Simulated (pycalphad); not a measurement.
Source of the numbers: pycalphad with the COST 507 light-alloy database (1999); pressure 1 atm. These are 1990s assessments: newer ones move some temperatures and phases. Diffusion is slow at the low end, where real alloys seldom reach equilibrium.

Molar enthalpy of Zr-1.22Al (at.%) in equilibrium (SER reference):

```csv
T (°C),H (kJ/mol),phases
2027,87.24,LIQUID
1927,83.04,LIQUID
1827,65.67,BCC_A2 + LIQUID
1727,54.79,BCC_A2
1627,51.40,BCC_A2
1527,48.12,BCC_A2
1427,44.93,BCC_A2
1327,41.83,BCC_A2
1227,38.81,BCC_A2
1127,35.86,BCC_A2
1027,32.97,BCC_A2
927,30.14,BCC_A2
827,22.99,HCP_A3
727,19.66,HCP_A3
627,16.42,HCP_A3
527,13.27,HCP_A3
427,10.21,HCP_A3
327,7.24,HCP_A3
227,4.30,HCP_A3 + ALZR3
```

Cooling from 1927 °C to 1727 °C, across the freezing range, releases 28.2 kJ/mol, or 312 J/g. The slope is 42 J/(mol K) in the liquid and 34 J/(mol K) just below the solidus, where it includes any heat of precipitation. Liquidus 1839 °C, solidus 1803 °C. Changes were sought between steps of 100 K, so a narrower field can be missed.

Database names, with the compositions (at.%) that they take in these runs: ALZR3: Zr 75 Al 25. BCC_A2 is bcc; HCP_A3 is hcp.
